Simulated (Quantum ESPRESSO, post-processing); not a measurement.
# Complex bands of KMgBr3 (cubic perovskite type) under compression and tension, part 4 of 4

How does squeezing or stretching KMgBr3 (cubic perovskite type) change its quality as a tunnel barrier?

Quantum ESPRESSO 7.5; plane-wave DFT, PBE, GBRV ultrasoft pseudopotentials.

So far. Step 6 (Self-consistent run, a = 5.357 Å): The run needed 8 iterations to bring the estimated error under 1e-09 Ry.

The structure was built from a prototype and need not be the compound's stable phase.

## Step 10: Ground state, a = 5.679 Å

a4.scf.in reads:

```
&control
  prefix = 'a4.scf'
  outdir = './out'
  pseudo_dir = './pseudo'
  calculation = 'scf'
  tprnfor = .true.
/
&system
  ibrav = 0
  nat = 5
  ntyp = 3
  ecutwfc = 40
  ecutrho = 200
  occupations = 'fixed'
  nbnd = 24
/
&electrons
  conv_thr = 1e-09
  mixing_beta = 0.6
  electron_maxstep = 120
/
ATOMIC_SPECIES
  K   39.0983  k_pbe_v1.4.uspp.F.UPF
  Br  79.9040  br_pbe_v1.4.uspp.F.UPF
  Mg  24.3050  mg_pbe_v1.4.uspp.F.UPF
CELL_PARAMETERS angstrom
  5.67900000000000 0.00000000000000 0.00000000000000
  0.00000000000000 5.67900000000000 0.00000000000000
  0.00000000000000 0.00000000000000 5.67900000000000
ATOMIC_POSITIONS crystal
  K   0.000000000000 0.000000000000 0.000000000000
  Br  0.500000000000 0.500000000000 0.000000000000
  Mg  0.500000000000 0.500000000000 0.500000000000
  Br  0.500000000000 0.000000000000 0.500000000000
  Br  0.000000000000 0.500000000000 0.500000000000
K_POINTS automatic
  6 6 6 0 0 0
```

The run is started by

```bash
OMP_NUM_THREADS=1 mpirun -n 4 pw.x -nk 4 -in a4.scf.in > a4.scf.out
```

Log:

```text
[banner, memory and clock lines left out]
Program PWSCF v.7.5 starts
[...]
Message from routine setup:
[...]
number of electrons       =        40.00
     number of Kohn-Sham states=           24
     kinetic-energy cutoff     =      40.0000  Ry
     charge density cutoff     =     200.0000  Ry
[...]
number of k points=    20
[...]
Dense  grid:    58893 G-vectors     FFT dimensions: (  50,  50,  50)
[...]
Starting wfcs are   25 randomized atomic wfcs
[...]
estimated scf accuracy    <       0.25797339 Ry
[...]
estimated scf accuracy    <       0.01450173 Ry
[...]
estimated scf accuracy    <       0.00119873 Ry
[...]
estimated scf accuracy    <       0.00003701 Ry
[...]
estimated scf accuracy    <       0.00000096 Ry
[...]
estimated scf accuracy    <       0.00000004 Ry
[...]
estimated scf accuracy    <          1.8E-09 Ry
[...]
highest occupied, lowest unoccupied level (ev):     0.9567    2.9950
!    total energy              =    -323.40161106 Ry
     estimated scf accuracy    <          1.4E-10 Ry
[...]
one-electron contribution =    -169.83090796 Ry
     hartree contribution      =      91.16006950 Ry
     xc contribution           =    -104.33172950 Ry
     ewald contribution        =    -140.39904310 Ry
     convergence has been achieved in   8 iterations
[...]
Total force =     0.000000     Total SCF correction =     0.000000
[...]
```

Elapsed: 12 s, on 4 MPI ranks of Intel Xeon 6975P-C (Granite Rapids), shared host; peak memory 0.48 GiB; 48 s of CPU time.

Read from the output:

| Item | Value |
| --- | --- |
| free energy | -4400.1031 eV |
| valence top, on the run's zero | 0.9567 eV |
| conduction bottom, on the run's zero | 2.995 eV |
| gap by band count | 2.038 eV |

## Step 11: Complex bands with pwcond.x, a = 5.679 Å

a4.cbs.in reads:

```
&inputcond
  outdir = './out'
  prefixl = 'a4.scf'
  band_file = 'a4.cbs'
  ikind = 0
  ewind = 4.0
  epsproj = 1e-05
  nz1 = 7
  energy0 = 5.98
  denergy = -0.23
/
3
  0.00000000 0.00000000 1.00000000
  0.50000000 0.00000000 1.00000000
  0.50000000 0.50000000 1.00000000
31
```

The run is started by

```bash
OMP_NUM_THREADS=1 mpirun -n 4 pwcond.x -in a4.cbs.in > a4.cbs.out
```

Log:

```text
[banner, memory and clock lines left out]
Program PWCOND v.7.5 starts
[citation notice left out]

[...]
./out/a4.scf.save/

     IMPORTANT: XC functional enforced from input :
     Exchange-correlation= PBE
                           (   1   4   3   4   0   0   0)
     Any further DFT definition will be discarded
     Please, verify this is what you really want

     Reading collected, re-writing distributed wavefunctions

===== INPUT FILE containing the left lead =====

     GEOMETRY:

     lattice parameter (alat)  =      10.7318  a.u.
[...]
---  E-Ef =   -0.6900000  k =    0.5000000   0.5000000
---  ie =         30  ik =          3
 Nchannels of the left tip =            2
 Right moving states:
   k1(2pi/a)   k2(2pi/a)   E-Ef (eV)
   0.0810099  -0.0000000  -0.6900000
   0.0810099  -0.0000000  -0.6900000
 Left moving states:
   k1(2pi/a)   k2(2pi/a)   E-Ef (eV)
  -0.0810099  -0.0000000  -0.6900000
  -0.0810099  -0.0000000  -0.6900000

---  E-Ef =   -0.9200000  k =    0.5000000   0.5000000
---  ie =         31  ik =          3
 Nchannels of the left tip =            0
 Right moving states:
   k1(2pi/a)   k2(2pi/a)   E-Ef (eV)
 Left moving states:
   k1(2pi/a)   k2(2pi/a)   E-Ef (eV)

[...]
```

Elapsed: 5.2 min, on 4 MPI ranks; peak memory 0.51 GiB; 21 min of CPU time.

Read from the output:

```
peak of the smallest κ at the zone centre : 0.222 Å⁻¹
peak of the smallest κ at (1/2, 0)        : 0.504 Å⁻¹
peak of the smallest κ at (1/2, 1/2)      : 0.45 Å⁻¹
```

K across = (0, 0) in the cell's reciprocal vectors; values within 0.0025 1/Å of each other count once, columns are sorted by size at each energy, a dash where no further value was kept. The Im kz of the slowest decaying states by energy, zero at the highest filled level of the SCF mesh:

| energy (eV) | decay 1 (Å⁻¹) | decay 2 (Å⁻¹) | decay 3 (Å⁻¹) |
| --- | --- | --- | --- |
| -0.92 | 0.149 | 0.382 | 0.585 |
| -0.69 | 0.586 | 0.756 | 1.07 |
| -0.46 | 0.257 | 0.429 | 0.584 |
| -0.23 | 0.124 | 0.258 | 0.4 |
| 0.00 | 0.177 | 0.352 | 0.466 |
| 0.23 | 0.204 | 0.408 | 0.506 |
| 0.46 | 0.218 | 0.449 | 0.533 |
| 0.69 | 0.222 | 0.479 | 0.551 |
| 0.92 | 0.218 | 0.502 | 0.541 |
| 1.15 | 0.207 | 0.52 | 0.529 |
| 1.38 | 0.188 | 0.516 | 0.533 |
| 1.61 | 0.159 | 0.502 | 0.544 |
| 1.84 | 0.113 | 0.486 | 0.551 |
| 2.07 | 0.468 | 0.556 | 0.575 |
| 2.30 | 0.449 | 0.559 | 0.57 |
| 2.76 | 0.403 | 0.556 | 0.796 |
| 2.99 | 0.375 | 0.547 | 0.555 |
| 3.22 | 0.344 | 0.536 | 0.55 |
| 3.45 | 0.307 | 0.523 | 0.543 |
| 3.68 | 0.263 | 0.509 | 0.535 |
| 3.91 | 0.205 | 0.493 | 0.525 |
| 4.14 | 0.087 | 0.118 | 0.476 |
| 4.37 | 0.124 | 0.457 | 0.499 |
| 4.60 | 0.147 | 0.435 | 0.484 |
| 4.83 | 0.161 | 0.411 | 0.466 |
| 5.06 | 0.17 | 0.384 | 0.445 |
| 5.29 | 0.175 | 0.353 | 0.422 |
| 5.52 | 0.175 | 0.317 | 0.395 |
| 5.75 | 0.172 | 0.273 | 0.363 |
| 5.98 | 0.038 | 0.165 | 0.218 |

## Step 12: The series side by side

Energy, gap and decay by lattice constant:

| a (Å) | energy over the lowest (eV a cell) | gap on the mesh (eV) | slowest κ at mid-gap (1/Å) | at k across | peak of κ at the zone centre (1/Å) |
| --- | --- | --- | --- | --- | --- |
| 5.036 | 0.497 | 3.31 | 0.277 | the zone centre | 0.280 |
| 5.197 | 0.113 | 3.00 | 0.258 | the zone centre | 0.264 |
| 5.357 | 0.000 | 2.66 | 0.242 | the zone centre | 0.249 |
| 5.518 | 0.086 | 2.34 | 0.228 | the zone centre | 0.234 |
| 5.679 | 0.316 | 2.04 | 0.213 | the zone centre | 0.222 |

## Step 13: By hand

Through 10 Å of barrier T ∝ exp(−2κd) is exp(−20 × 0.277) = 0.0039 at a = 5.036 Å and exp(−20 × 0.213) = 0.014 at 5.679 Å, interfaces aside.

## Step 14: Outcome

- lattice constant of least energy: 5.360 Å
- at a = 5.036 Å: gap, slowest decay at mid-gap: 3.31 eV, 0.277 1/Å
- at a = 5.197 Å: gap, slowest decay at mid-gap: 3.00 eV, 0.258 1/Å
- at a = 5.357 Å: gap, slowest decay at mid-gap: 2.66 eV, 0.242 1/Å
- at a = 5.518 Å: gap, slowest decay at mid-gap: 2.34 eV, 0.228 1/Å
- at a = 5.679 Å: gap, slowest decay at mid-gap: 2.04 eV, 0.213 1/Å

**Reading.** At a = 5.357 Å, the point nearest the energy minimum, the gap is 2.66 eV and the slowest state decays with κ = 0.242 1/Å at mid-gap (PBE, GBRV ultrasoft). A third-order Birch-Murnaghan fit puts the least energy at a = 5.360 Å. As the lattice grows from 5.04 to 5.68 Å the gap falls (3.31 to 2.04 eV) and the slowest decay at mid-gap falls (0.277 to 0.213 1/Å). Of the three points across the current, the slowest decay belongs to the zone centre throughout. In a two-band model κ at mid-gap is 0.5123 √(m* E_g/4) with m* in electron masses; the values here ask for m* of 0.34 to 0.35, while κ/E_g runs from 0.084 to 0.105 1/(Å eV). κ at mid-gap is interpolated between grid points. Where the gap is indirect this mass is a fitting number, not a band mass. The cubic structure is imposed; its stability was not tested, and many such compounds tilt or take other structures. Only three points across the current were solved, and the gap is that of the SCF mesh. A semilocal gap is too small, and so are decay constants deep inside it. Spin-orbit coupling is left out; depending on the atoms that carry the levels of interest, it can split and shift them by tens to hundreds of meV.

[Logs are printed without paths, hosts, clocks, repeated set-up lines and the standing remarks that a program may print on its own settings, such as how far it seeks lower states.]

[Hosts, paths, dates, database ids (printed as entryN), source tags and the programs' standing remarks are cut or masked in the printed files.]

[Maps of the electrostatic potential energy from the unnamed code leave out the sawtooth potential of an applied field or a dipole correction, so their vacuum need not be flat; planar profiles and work functions include it.]
